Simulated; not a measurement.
Troubleshooting the program: a failed run on Cs2CaCl4 (I4/mmm, 7 atoms in the cell). The aim is a self-consistent single point with DFT, LDA (PW92), plane waves, default PAW files made with PBE.

Cell that was meant: a = 9.2978 Å, b = 9.2978 Å, c = 9.2978 Å, α = 146.88°, β = 146.88°, γ = 47.55°.

Part of the input:

Input for the program:
```yaml
  pseudopotentials: { kind: paw }
scf:
  occupations: { method: fixed }
  max_iter: 3
output:
  forces: true
  eigenvalues: true
```

Log, with long lists cut:

```
SCF iter   1: F=—  HF=-16974.259646 eV  |F-HF|=—  |Δ(HF+E_count)|=         —  Δρ=5.38e-3  dr2=7.64e-2  ethr=1.77e-3  ⟨swp⟩=16.8  Hψ=8274  notcnv=0
all-band conjugate gradients solve this SCF's bands
preconditioner: auto → Resta (q_TF=auto, 2.142 Å⁻¹)
SCF iter   2: F=—  HF=-16974.238887 eV  |F-HF|=—  |Δ(HF+E_count)|=   2.08e-2  Δρ=2.63e-3  dr2=1.29e-2  ethr=1.36e-4  ⟨swp⟩=7.3  Hψ=4038  notcnv=0
SCF iter   3: F=—  HF=-16974.235530 eV  |F-HF|=—  |Δ(HF+E_count)|=   3.36e-3  Δρ=5.93e-4  dr2=8.46e-4  ethr=2.30e-5  ⟨swp⟩=6.2  Hψ=3549  notcnv=0
Error: did not converge after 3 iterations: dr2 = 8.46e-4 (threshold 1.00e-7), under the density mixer `msr1`, which `scf.mixing.algorithm: auto` chose by the deck's other keys (type `scf.mixing.algorithm: msr1` to keep it); at k-index 0, counted from 0 in this SCF's own list of k-points, the highest band that the last eigensolve's fill by count filled, 1.556804 eV, and the lowest that it left empty, 6.520572 eV, lay 4.964e0 eV apart, the closest at any k-point: where those lie closer than the levels still move from one iteration to the next, and no symmetry of the run holds them equal, such a fill need not settle, and opposed starting moments at zero total moment, or else a [...]
```

Problem. What caused this, and what should be changed?

Solution. The fault is an iteration limit that is too low. The loop is cut before its threshold is met, so whatever is printed at the end is not self-consistent. To fix it, raise the limit, or leave it to the default. The run ended unconverged after 3 iterations.

An input that runs soundly differs in these lines (not the only fix; some lines may just follow from the change or write a value another way):
```diff
-  max_iter: 3
```

With that input, the run converged in 7 iterations: free energy E − TS (on the zero of these files) -16974.2354 eV; top of the valence band (on the code's own zero) 1.61 eV; gap on the k-point mesh 4.90 eV; pressure -1.23 GPa; largest force (vector length) 0.054 eV/Å (DFT, LDA (PW92), plane waves, default PAW files made with PBE).

On the sound input: the starting cell comes from a database of computed structures (which also holds hypothetical and non-ambient phases and stackings), without a prior relaxation at this level. Its lattice was rescaled by a random factor within 2.5 % of one. The program's pressure includes its estimate of the finite-basis (Pulay) stress.
